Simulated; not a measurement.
Caution, from a PySCF single point (PBE0-D3(BJ)/def2-TZVPD) at this geometry: the highest occupied level lies above zero, so the state may not be bound. Caution, from a PySCF single point (PBE0-D3(BJ)/def2-TZVPD) at this geometry: the restricted solution is unstable towards spin-unrestricted or complex orbitals, so a lower solution exists and this singlet may not be the ground state. This singlet lies 0.25 eV below the relaxed triplet at the level frozen-core CCSD(T)/aug-cc-pVTZ // PBE0-D3(BJ)/def2-TZVPD (unnamed code); other levels give the other order.

A geometry relaxed with the unnamed code with PBE0-D3(BJ)/def2-TZVPD, charge -1, multiplicity 1:

```xyz
6

H     -0.6237     0.2982     0.9842
H      1.7758     0.3465     0.1899
H     -0.5419     0.8141    -0.7028
B      1.0627    -0.6156    -0.1308
C     -0.4366    -0.0712    -0.0441
H     -1.2364    -0.7720    -0.2964
```

Question: Write the SMILES of this molecule.

Answer: `[BH-]C`
